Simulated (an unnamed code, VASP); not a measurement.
**Cross-check of AlSe between VASP and the unnamed code**

Aim: how closely do two programs agree when they are given the same cell, functional and k mesh? Of the first pair: The structure shown is the start of the unnamed-code relaxation below; VASP solves that cell, so the two are compared at the walk's first step.

Method: plane waves, with VASP 6.6.1 beside it; PBE, in the unnamed code.

## 1. The starting structure

The cell holds 4 atoms: 2 Se and 2 Al. Its edges and angles: a = 3.711 Å, b = 3.711 Å, c = 33.742 Å, α = 90.0°, β = 90.0°, γ = 60.0°. Vacuum lies along c. The height across the vacuum is the one that the program set for its solve, not the one typed.

## 2. The unnamed code: relaxation, PBE

The unnamed code runs on its default PAW (the set named soft_2) files.

The two programs are compared at the cell with which this relaxation starts, whose forces are those of its first step.

input.yaml

```yaml
crystal:
  lattice:
    - [3.7114503835, 0.0, 0.0]
    - [1.8557251917, 3.214210317, 0.0]
    - [0.0, 0.0, 21.357712]
  atoms:
    - { symbol: Se, position: [0.0, 0.0, 0.61637999] }
    - { symbol: Se, position: [0.0, 0.0, 0.38362001] }
    - { symbol: Al, position: [0.6666666667, 0.6666666667, 0.43880334] }
    - { symbol: Al, position: [0.6666666667, 0.6666666667, 0.56134333] }
  periodic: [true, true, false]
kpoints:
  mp_grid: { grid: [7, 7, 1] }
scf:
  occupations: { method: fermi_dirac, width: 0.05 }
hamiltonian:
  xc: pbe
output:
  forces: true
  stress: true
relax:
  f_tol: 0.02
  max_steps: 50
  cell: {}
```

The run is started by

```console
$ dft run input.yaml --threads 1 --pin off --max-ram 4096MiB --backend cpu --events-out ev --progress --plain --runs-dir out
```

Numbers of over 12 decimals in the logs are rounded to 6 here.

Output:

```text
Warning: crystal.periodic: the lattice vector that does not repeat stood 0.000° off the slab's normal, 21.358 Å along it as the deck builds it. The run solves the slab on a vector along the normal, 33.742 Å long, with every atom where it was (on the deck's vector they left 16.39 Å outside them, and the widest stretch free of ions among them is 2.62 Å). A fractional position that the run reports is one of the run's ce [...]
crystal.periodic: the lattice vector that does not repeat stood 0.000° off the slab's normal, 21.358 Å along it as the deck builds it. The run solves the slab on a vector along the normal, 33.742 Å long, with every atom where it was (on the deck's vector they left 16.39 Å outside them, and the widest stretch free of ions among them is 2.62 Å). A fractional position that the run reports is one of the run's cell, which [...]
Engine: dft, aarch64-unknown-linux-gnu
Pseudopotentials: kind: paw
Pseudopotential: Se, paw, valence charge 16, recommended cutoff 420 eV (normal), Se.paw
Pseudopotential: Al, paw, valence charge 3, recommended cutoff 420 eV (normal), Al.paw
Functional definition: PBE
  parameter kappa = 0.804
  parameter beta = 0.066725
  exchange = pbe_x(kappa = kappa, mu = beta*pi^2/3)
  correlation = pbe_c(beta = beta)
Crystal: 4 atoms, lattice volume = 402.526 Å³
Basis set: ecut = 420 eV, 7901 PW (Γ), exchange–correlation on 50×50×480 points (8 copies of the dense FFT grid, shifted against one another)
Bands: 23, of which v1, the nominal top of the filled ones, is band 19 counted from 1 (18 counted from 0)
Symmetry: 6 space group operations
Space group: P3m1 (ITA 156), of the structure as read, at distance tolerance 7.4e-5 Å
k-points: 8 of 49 (time reversal used)
Non-local potential: Se, projectors of the file, l = 0: 2, l = 1: 2, l = 2: 3, l = 3: 1
Non-local potential: Al, projectors of the file, l = 0: 2, l = 1: 2, l = 2: 1
PAW form: soft (Blöchl's): semilocal exchange-correlation on the pseudo side does not see the compensation charge
PAW one-centre angular grid: Se, 590 points (default); XC on 64 Gauss nodes
PAW one-centre angular grid: Al, 110 points (default); XC on 64 Gauss nodes
Initial density: superposition of atomic densities (neutral atoms: chi_scale 0, normalization atom), corrected by the library's trained network
Initial wavefunctions: pseudopotential atomic-orbital guess
Functional: x = pbe(κ = 0.804, μ = 0.219515), c = pbe(β = 0.066725)
SCF iter   1: F=—  HF=-12016.014132 eV  |F-HF|=—  |Δ(HF+E_count)|=         —  Δρ=1.19e-3  dr2=1.64e-2  ethr=1.77e-3  ⟨swp⟩=11.8  Hψ=1247  notcnv=0
[...]
SCF iter   5: F=—  HF=-12016.034033 eV  |F-HF|=—  |Δ(HF+E_count)|=   1.59e-6  Δρ=1.34e-5  dr2=2.32e-6  ethr=5.88e-8  ⟨swp⟩=2.2  Hψ=241  notcnv=0
SCF iter   6: F=-12016.034034 eV  HF=-12016.034033 eV  |F-HF|=7.72e-8  |Δ(HF+E_count)|=   4.60e-8  Δρ=6.59e-6  dr2=1.44e-7  ethr=1.05e-9  ⟨swp⟩=4.9  Hψ=848  notcnv=0
SCF 3 converged in 6 iterations: F = -12016.034034 eV  dr2 = 1.44e-7
relax step   3: F+E_penalty+E_count = -12016.03403355 eV  Δ(F+E_penalty+E_count) = -2.287e-3 eV  max|allowed force component| = 5.111e-2 eV/Å  Δτ_max = 0.0151 Å  P = -0.075 N/m  Ω = 416.191 Å³  energy of the carried Pulay correction = -4.586e-4 eV  fix = [c, alpha, beta]  reactions: c -0.000 N/m  (6 SCF iters, dr2 threshold 4.00e-7 eV, accepted)
[...]
relax step   4: F+E_penalty+E_count = -12016.03432668 eV  Δ(F+E_penalty+E_count) = -2.931e-4 eV  max|allowed force component| = 2.186e-2 eV/Å  Δτ_max = 0.0100 Å  P = +0.009 N/m  Ω = 416.626 Å³  energy of the carried Pulay correction = -4.730e-4 eV  fix = [c, alpha, beta]  reactions: c +0.000 N/m  (6 SCF iters, dr2 threshold 1.63e-7 eV, accepted)
[...]
relax step   5: F+E_penalty+E_count = -12016.03435812 eV  Δ(F+E_penalty+E_count) = -3.144e-5 eV  max|allowed force component| = 2.787e-4 eV/Å  Δτ_max = 0.0011 Å  P = -0.000 N/m  Ω = 416.483 Å³  energy of the carried Pulay correction = -4.683e-4 eV  fix = [c, alpha, beta]  reactions: c -0.000 N/m  (5 SCF iters, dr2 threshold 2.99e-8 eV, accepted)
[...]
relax step   6: F+E_penalty+E_count = -12016.03491404 eV  Δ(F+E_penalty+E_count) = -5.559e-4 eV  max|allowed force component| = 2.374e-4 eV/Å  Δτ_max = 0.0000 Å  P = +0.007 N/m  Ω = 416.483 Å³  fix = [c, alpha, beta]  reactions: c +0.000 N/m  stress off target by 6.61e-3 N/m on what of the cell is left free  SCF on the basis re-selected at this cell (its energy is not comparable with the rows above)  (9 SCF iters)
basis re-selected at this cell: Δ(F+E_penalty+E_count) = -5.559e-4 eV, ΔP = +0.007 N/m vs the last step (what re-selecting the basis moved, of the pressure what is left beyond the Pulay correction that the steps carried, after the strain that the cell walked since its last selection, with what the two solves' SCF thresholds leave and, on support functions, any second-order correction that the steps lacked; it is no measure of the basis error at this ecutwfc). The dense FFT grid was sized anew with the basis: this SCF ran on 27×27×240 points, the steps before it on 25×25×240, so part of this shift can come from that change (see relax.cell in the input reference). [rest of the remark cut]
SCF converged after 9 iterations
Free energy (F): -12016.034914 eV
Harris-Foulkes:  -12016.034914 eV  (|F-HF|=1.53e-10)
Internal energy: -12016.034914 eV  (E = F + TS)
E sigma→0 (E₀):  -12016.034914 eV
Fermi energy:    -4.790907 eV
--- Per-component energies (eV) ---
  E_band       = -1242.949118
  E_kinetic    = 281.282517
  E_local      = -66494.443659  (includes V_loc(G=0)·N_el)
  E_nonlocal   = -1171.278804
  E_hartree    = 32981.462835
  E_xc         = -286.995316
  E_vxc        = -252.988454  (∫ρ·V_xc dr)
  E_paw        = -4756.769764  (= ΣΔE_a)
  E_vpaw       = 431.554703  (= ΣTr[D̂ρ^β])
  E_aug_tail   = -0.001191  (compensation charges beyond the density's cutoff)
  E_ewald      = 27430.708468
  E_smearing   = -0.000000  (= −TS)
  E_closure    = 0.000000  (closes the sum)
  Σ components = -12016.034914   (vs F -12016.034914, Δ=0.00e0)
--- Forces (eV/Å), atoms counted from 1 ---
  atom   1  Se    -0.00000000     0.00000000     0.00002601
  atom   2  Se    -0.00000000     0.00000000    -0.00006887
  atom   3  Al     0.00000000    -0.00000000     0.00023772
  atom   4  Al     0.00000000    -0.00000000    -0.00019372
  max |Σ_I F_I| component: 1.14e-6 eV/Å
--- 2D stress c σ (N/m, compression-positive) ---
        0.006611       0.000000      -0.000000
       -0.000000       0.006611      -0.000000
       -0.000000      -0.000000       0.000000
  P = ½ c Tr σ = 0.0066 N/m
--- Relaxed structure (5 steps of the walk, 5 accepted, 1 SCFs on fresh bases) ---
  F+E_penalty+E_count = -12016.03491404 eV   max|allowed force component| = 2.374e-4 eV/Å   (the final SCF, on the basis selected at the relaxed cell)
  cell:  # Å, volume = 416.4831 Å³
    - [3.775245, 2.936383038995731e-11, 0]
    - [1.887622, 3.269458, 0]
    - [0, 0, 33.742441]
  atoms:
    - { symbol: Se, position: [3.685578888912307e-17, 9.23669401203809e-17, 0.389365] }
    - { symbol: Se, position: [3.7168112097566476e-17, 9.267926332882431e-17, 0.243644] }
    - { symbol: Al, position: [0.666667, 0.666667, 0.278174] }
    - { symbol: Al, position: [0.666667, 0.666667, 0.354835] }
```

It took 32 s on 1 thread of Arm Neoverse V2, shared host; peak memory 0.49 GiB.

## 3. VASP: single point, PBE, start cell, pair 1

The same cell, functional, mesh and smearing now go to VASP, with its own data sets.

Lines of VASP's logs that name or quote its potential files are left out.

INCAR

```
SYSTEM = AlSe
PREC = Accurate
ENCUT = 400
EDIFF = 1E-06
NELM = 120
ISMEAR = -1
SIGMA = 0.05
LREAL = .FALSE.
ALGO = Normal
GGA = PE
NBANDS = 15
LORBIT = 11
LWAVE = .FALSE.
LCHARG = .FALSE.
ISIF = 2
LDIPOL = .TRUE.
IDIPOL = 3
DIPOL = 0.5 0.5 0.317
LVHAR = .TRUE.
LASPH = .TRUE.
GGA_COMPAT = .FALSE.
EFERMI = MIDGAP
NELMDL = -8
```

POSCAR

```
AlSe
1.0
    3.7114500000      0.0000000000      0.0000000000
    1.8557250000      3.2142100000      0.0000000000
    0.0000000000      0.0000000000     33.7424410000
Se Al
2 2
Direct
    0.0000000000      0.0000000000      0.3901456329
    0.0000000000      0.0000000000      0.2428172283
    0.6666666148      0.6666667704      0.2777462069
    0.6666666148      0.6666667704      0.3553094751
```

KPOINTS

```
Automatic mesh
0
Gamma
7 7 1
0 0 0
```

PAW data sets: Se and Al (PBE family, release 64).

The run is started by

```console
$ mpirun -np 1 vasp_std
```

Output:

```text
[banner, memory and clock lines left out]
running    1 mpi-ranks, on    1 nodes
 distrk:  each k-point on    1 cores,    1 groups
 distr:  one band on    1 cores,    1 groups

 POSCAR found type information on POSCAR SeAl
 POSCAR found :  2 types and       4 ions
 LDA part: xc-table for (Slater+PW92), standard interpolation
 POSCAR, INCAR and KPOINTS ok, starting setup
 FFT: planning ... GRIDC
 FFT: planning ... GRID_SOFT
 FFT: planning ... GRID
 WAVECAR not read
 entering main loop
       N       E                     dE             d eps       ncg     rms          rms(c)
DAV:   1     0.115419481872E+03    0.11542E+03   -0.45991E+03   240   0.652E+02
DAV:   2    -0.161136960369E+01   -0.11703E+03   -0.10722E+03   373   0.133E+02
DAV:   3    -0.171051220908E+02   -0.15494E+02   -0.15333E+02   303   0.587E+01
DAV:   4    -0.176360170144E+02   -0.53089E+00   -0.52919E+00   352   0.134E+01
DAV:   5    -0.176481898045E+02   -0.12173E-01   -0.12171E-01   318   0.201E+00
DAV:   6    -0.176487158861E+02   -0.52608E-03   -0.52607E-03   393   0.425E-01
DAV:   7    -0.176487326756E+02   -0.16790E-04   -0.16789E-04   333   0.590E-02
DAV:   8    -0.176487329798E+02   -0.30414E-06   -0.30426E-06   313   0.734E-03    0.552E+00
DAV:   9    -0.174099294440E+02    0.23880E+00   -0.32080E-01   310   0.266E+00    0.339E+00
DAV:  10    -0.173462038861E+02    0.63726E-01   -0.29801E-01   324   0.260E+00    0.547E-01
DAV:  11    -0.173436362722E+02    0.25676E-02   -0.17403E-02   345   0.756E-01    0.224E-01
DAV:  12    -0.173433072145E+02    0.32906E-03   -0.17746E-03   331   0.249E-01    0.865E-02
DAV:  13    -0.173432086034E+02    0.98611E-04   -0.28993E-04   310   0.984E-02    0.438E-02
DAV:  14    -0.173430380343E+02    0.17057E-03   -0.31419E-04   324   0.841E-02    0.284E-02
DAV:  15    -0.173431030242E+02   -0.64990E-04   -0.47105E-05   310   0.312E-02    0.216E-02
DAV:  16    -0.173433198038E+02   -0.21678E-03   -0.61103E-05   268   0.328E-02    0.900E-03
DAV:  17    -0.173434510342E+02   -0.13123E-03   -0.13203E-05   289   0.142E-02    0.819E-03
DAV:  18    -0.173434911196E+02   -0.40085E-04   -0.17339E-06   291   0.552E-03    0.282E-03
DAV:  19    -0.173435363888E+02   -0.45269E-04   -0.10411E-06   232   0.426E-03    0.178E-03
DAV:  20    -0.173435502429E+02   -0.13854E-04   -0.40113E-07   253   0.201E-03    0.181E-03
DAV:  21    -0.173435593016E+02   -0.90587E-05   -0.28175E-07   239   0.192E-03    0.482E-04
DAV:  22    -0.173435607853E+02   -0.14837E-05   -0.27893E-08   274   0.717E-04    0.272E-04
DAV:  23    -0.173435628446E+02   -0.20593E-05   -0.48906E-08   218   0.624E-04    0.141E-04
DAV:  24    -0.173435636423E+02   -0.79771E-06   -0.15947E-08   246   0.345E-04
   1 F= -.17343564E+02 E0= -.17343564E+02  d E =-.393452E-09
```

(Continued in part 2 of 2.)

[Lines on the potential files, build, host, timing and source positions are cut from VASP's logs without a mark.]

[Logs are printed without paths, hosts, clocks, repeated set-up lines and the standing remarks that a program may print on its own settings, such as how far it seeks lower states.]

[Hosts, paths, dates, database ids (printed as entryN), source tags and the programs' standing remarks are cut or masked in the printed files.]

[VASP runs that did not converge can be left out without a line of their own.]
